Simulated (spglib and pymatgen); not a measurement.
TmCrTeO₆: one structure

An unreduced description of a crystal follows.

```cif
data_Cr2O12Te2Tm2
_chemical_formula_sum 'Cr2 O12 Te2 Tm2'
_space_group_name_H-M_alt 'P 1'
_space_group_IT_number 1
_cell_length_a 10.95141
_cell_length_b 8.96198
_cell_length_c 5.17420
_cell_angle_alpha 150.000
_cell_angle_beta 118.195
_cell_angle_gamma 65.847
loop_
_space_group_symop_operation_xyz
  'x, y, z'
loop_
_atom_site_label
_atom_site_type_symbol
_atom_site_fract_x
_atom_site_fract_y
_atom_site_fract_z
_atom_site_occupancy
Cr1 Cr 0.04365 0.12900 0.31907 1
Cr2 Cr 0.54365 0.46233 0.81907 1
O1 O 0.65564 0.80589 0.58957 1
O2 O 0.93166 0.78545 0.54857 1
O3 O 0.65564 0.14738 0.64470 1
O4 O 0.15564 0.78545 0.05891 1
O5 O 0.43166 0.43374 0.99344 1
O6 O 0.15564 0.15760 0.14470 1
O7 O 0.43166 0.80589 0.07923 1
O8 O 0.65564 0.43374 0.55891 1
O9 O 0.43166 0.14738 0.04857 1
O10 O 0.93166 0.15760 0.57923 1
O11 O 0.15564 0.44396 0.08957 1
O12 O 0.93166 0.44396 0.49344 1
Te1 Te 0.54365 0.12900 0.81907 1
Te2 Te 0.04365 0.46233 0.31907 1
Tm1 Tm 0.79365 0.79567 0.06907 1
Tm2 Tm 0.29365 0.79567 0.56907 1
```

Q: Reduce this cell to its standard setting and name the space group.

A: Trigonal, point group -3m, Pearson symbol hP18; the primitive cell holds 18 atoms. Sites, in one of the equivalent choices of origin:

Space group P-31c (No. 163); a = 5.174 Å, b = 5.174 Å, c = 9.652 Å, α = 90.00°, β = 90.00°, γ = 120.00°

```csv
atom,site,symmetry,x,y,z
Tm,2b,-3..,0.0000,0.0000,0.0000
Cr,2c,3.2,0.3333,0.6667,0.2500
Te,2d,3.2,0.6667,0.3333,0.2500
O,12i,1,0.3619,0.0102,0.3620
```

Structure: Materials Project mp-1105987, relaxed with DFT. (spglib and pymatgen; tolerance 0.01 Å.)
